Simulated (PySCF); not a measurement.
Gas-phase reaction: SnH2 + SnF2 + 2 H2 ⇌ 2 SnH3F

Method: PySCF energies (xtb for GFN2) plus ideal-gas RRHO corrections (1 bar). † marks an energy on the PBE0/def2-TZVP geometry and frequencies; other levels use their own. All species are closed-shell singlets. B3LYP is the form with VWN-RPA correlation. Sn: scalar-relativistic def2 core potential, no spin-orbit coupling. SnH2, SnH3F: computed as isolated molecules; such fragments, hydroxides, amides, oligomers or adducts are transient or little studied in the gas. The harmonic model lacks anharmonicity and excited electronic states, which grow with temperature; levels with a mode under 35 cm⁻¹ are left out.

ΔH° and ΔS° at 298 K: B3LYP/def2-TZVP† 5 kJ, -243 J/K; GFN2-xTB 195 kJ, -246 J/K; HF/def2-TZVP† -59 kJ, -243 J/K; M06-2X/def2-TZVP† -36 kJ, -243 J/K.

Task: With the heat capacities included, give log10 K (1 bar) at 500, 800, 1400, 1800, 2000 K from B3LYP/def2-TZVP†, GFN2-xTB, HF/def2-TZVP†, M06-2X/def2-TZVP†.

Result: 
```json
[
 {"T (K)": "500", "B3LYP/def2-TZVP†": "-13.3", "GFN2-xTB": "-33.2", "HF/def2-TZVP†": "-6.6", "M06-2X/def2-TZVP†": "-9.0"},
 {"T (K)": "800", "B3LYP/def2-TZVP†": "-13.2", "GFN2-xTB": "-25.7", "HF/def2-TZVP†": "-9.1", "M06-2X/def2-TZVP†": "-10.6"},
 {"T (K)": "1400", "B3LYP/def2-TZVP†": "-13.0", "GFN2-xTB": "-20.1", "HF/def2-TZVP†": "-10.7", "M06-2X/def2-TZVP†": "-11.5"},
 {"T (K)": "1800", "B3LYP/def2-TZVP†": "-12.9", "GFN2-xTB": "-18.3", "HF/def2-TZVP†": "-11.0", "M06-2X/def2-TZVP†": "-11.7"},
 {"T (K)": "2000", "B3LYP/def2-TZVP†": "-12.8", "GFN2-xTB": "-17.6", "HF/def2-TZVP†": "-11.1", "M06-2X/def2-TZVP†": "-11.7"}
]
```
